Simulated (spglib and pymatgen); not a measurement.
Space group P-3m1 (No. 164); a = b = 3.929 Å, c = 6.982 Å, α = β = 90.00°, γ = 120.00°

| atom | site | symmetry | x | y | z |
|---|---|---|---|---|---|
| Ce | 2d | 3m. | 0.3333 | 0.6667 | 0.2969 |
| Se | 1a | -3m. | 0.0000 | 0.0000 | 0.0000 |
| N | 2d | 3m. | 0.6667 | 0.3333 | 0.3757 |

Decompose the zone-centre vibrations into irreducible representations and say which are IR or Raman active.

Point group -3m, 5 atoms in the primitive cell, 15 modes. Γ = 2A1g + 2Eg + 3A2u + 3Eu. Acoustic: A2u + Eu. IR active: 2A2u + 2Eu. Raman active: 2A1g + 2Eg. Silent: none. (Labels as in phonopy's character tables, standard setting.)

Structure: Materials Project mp-1069558, relaxed with DFT. (spglib and pymatgen; tolerance 0.01 Å.)
